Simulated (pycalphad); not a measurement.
All values are pycalphad results on the COST 507 light-alloy database (1999) (1 atm), not direct measurements. The data set is of 1999 and partly superseded. Amounts are mole fractions of atoms.

Task: Give the equilibrium state of Al-1.389Mn-0.7982Fe (wt.%) at 725 K.

Result: FCC_A1, fraction 0.926, with 0.05 Mn, <0.01 Fe wt.%; AL6MN, fraction 0.074, with 16.0 Mn, 9.5 Fe wt.%.

Database names, with the compositions (at.%) that they take in these runs: AL6MN: Al 86 Mn 8 Fe 5. FCC_A1 is fcc.
